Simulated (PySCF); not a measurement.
Gas-phase reaction: 5 H2Te + C4H10 (n-butane) + 2 C3H5 (allyl) ⇌ 5 Te(CH3)2

Method: PySCF energies plus ideal-gas RRHO corrections (1 bar). S°(298 K) at PBE0/def2-TZVP differs from the NASA 1993 table for C4H10 (n-butane) (-9 J/mol/K), C3H5 (allyl) (-17 J/mol/K); whether the harmonic model or the table's entry is off was not settled. † marks an energy on the PBE0/def2-TZVP geometry and frequencies; other levels use their own. MP2 and CCSD(T) freeze the core. Open shells (unrestricted): C3H5 (allyl) (multiplicity 2); the rest are closed-shell singlets. Te: scalar-relativistic def2 core potential, no spin-orbit coupling. MP2 isn't extrapolated to the basis-set limit; its ΔH°(298 K) is -372.0 kJ in def2-SVP and -543.7 kJ in def2-TZVPP. CCSD(T) isn't extrapolated to the basis-set limit. The harmonic model lacks anharmonicity and excited electronic states, which grow with temperature; levels with a mode under 35 cm⁻¹ are left out. Internal rotation in C4H10 (n-butane) is treated as a harmonic vibration of one conformer, which makes the entropy rough. Soft modes under 120 cm⁻¹ make the harmonic entropy rough for Te(CH3)2. Warning, spin contamination: C3H5 (allyl) (CCSD(T)/def2-SVP†, MP2/def2-TZVPP†).

ΔH° and ΔS° at 298 K: BLYP/def2-TZVP† -322 kJ, -385 J/K; CCSD(T)/def2-SVP† -257 kJ, -385 J/K; MP2/def2-TZVPP† -544 kJ, -385 J/K; PBE0/def2-TZVP -398 kJ, -385 J/K.

### Question
With the heat capacities included, give log10 K (1 bar) at 500, 1400, 1600, 2000, 2500 K from BLYP/def2-TZVP†, CCSD(T)/def2-SVP†, MP2/def2-TZVPP†, PBE0/def2-TZVP.

### Answer
```tsv
T (K)	BLYP/def2-TZVP†	CCSD(T)/def2-SVP†	MP2/def2-TZVPP†	PBE0/def2-TZVP
500	13.6	6.8	36.7	21.5
1400	-7.5	-9.9	0.8	-4.7
1600	-8.9	-11.0	-1.7	-6.4
2000	-10.8	-12.5	-5.0	-8.8
2500	-12.2	-13.6	-7.6	-10.7
```
